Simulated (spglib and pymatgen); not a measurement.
Film: PrAlH6, R-3m, hexagonal axes (No. 166), a = b = 6.4659 Å, c = 6.2291 Å, α = β = 90.00°, γ = 120.00°.

Substrate: GaAs, F-43m (No. 216), a = b = c = 5.7502 Å, α = β = γ = 90.00°; face (001).

Problem. Find a small coincidence cell for low-index faces of PrAlH6 on GaAs (001), and its misfit.

Solution. This is not unique; one that fits is lattice matching after Zur and McGill, cells up to 250 Å², about 3 % in length and 1 % in angle, strain as put on the film; geometry alone, chemistry at the interface ignored.

```csv
film face,film meshes,substrate meshes,area (Å²),side 1 (Å),side 2 (Å),angle (°),strain 1 (%),strain 2 (%)
(001),none,–,–,–,–,–,–,–
(100),6,15,248.0,12.86,20.33,71.6,-0.6,+2.8
(110),8,11,181.9,12.86,14.66,74.7,+0.3,-2.3
(012),6,10,165.3,12.86,12.86,90.0,+0.3,-0.6
```

GaAs: Coordinates from mp-2534 of the Materials Project (computed, not measured).

Structure: Materials Project mp-1079627, relaxed with DFT. Analysis: spglib and pymatgen, 0.01 Å.
